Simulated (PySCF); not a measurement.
Gas-phase reaction: 3 (CH3)2SiH2 + H3SiCCH = 4 SiH2 + 2 C4H10 (isobutane)

Computed with PySCF and rigid-rotor harmonic-oscillator thermochemistry at 1 bar. † marks an energy on the PBE0/def2-TZVP geometry and frequencies; other levels use their own. All species are closed-shell singlets.

PBE0/def2-TZVP gives ΔH°(298 K) = 840 kJ.

Q: What do LDA/def2-TZVP†, PBE0/def2-SVP†, PBE/def2-TZVP† give?

A: LDA/def2-TZVP†: 861 kJ; PBE0/def2-SVP†: 789 kJ; PBE/def2-TZVP†: 826 kJ. For scale, ΔH°(298 K) is 840 kJ at this level, 817 kJ at ωB97M-V/def2-TZVP†, and runs from 472 to 908 kJ over the 18 levels computed († marks an energy on the PBE0/def2-TZVP geometry).
